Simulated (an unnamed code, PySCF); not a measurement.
Process, species as SMILES: C[O][Ge]([F])([F])[F] + 5 [H][H] (H2) -> C (CH4) + 3 F (HF) + [GeH4] (GeH4) + O (H2O)
Each molecule is optimised on its own at B3LYP-D3(BJ)/def2-TZVP (unnamed code), one conformer each, not searched for the lowest. Frequencies are from the unnamed code or PySCF.
Geometry of the first species:
SMILES: [F][Ge]([F])([F])[O]C
```xyz
9

C     -2.4285    -0.3701    -0.0785
O     -1.1409    -0.7057    -0.6232
Ge     0.3024     0.0298    -0.0081
F      0.2950     1.7382    -0.1730
F      0.5439    -0.2845     1.6618
F      1.6404    -0.5861    -0.8688
H     -3.1567    -0.9606    -0.6307
H     -2.6492     0.6903    -0.2136
H     -2.4872    -0.6265     0.9808
```

Wanted: energy of full hydrogenation (0 K, with B3LYP-D3(BJ) harmonic zero-point energies), in kcal/mol. Cores are frozen in the correlated levels unless marked. Spin-orbit coupling is left out. The frozen core is the preceding noble-gas configuration, with the filled d and f shells of earlier blocks. No relativistic terms. Basis-set limits of correlation are two-point, X^-3; Hartree-Fock from the larger set.

CCSD(T)/CBS(cc-pVTZ,cc-pVQZ) (unnamed code) gives 30.0 kcal/mol.

Question: Another calculation gave 20.1 kcal/mol. Which level was it?
A) revPBE/def2-TZVPD (unnamed code)
B) B2GP-PLYP/def2-TZVPD (unnamed code)
C) SVWN5/def2-TZVPD (unnamed code)
D) wB97M-V/def2-TZVPD (unnamed code)

Answer: D, wB97M-V/def2-TZVPD (unnamed code). The others give 15.0 (revPBE), 28.1 (B2GP-PLYP), 11.9 (SVWN5) kcal/mol.
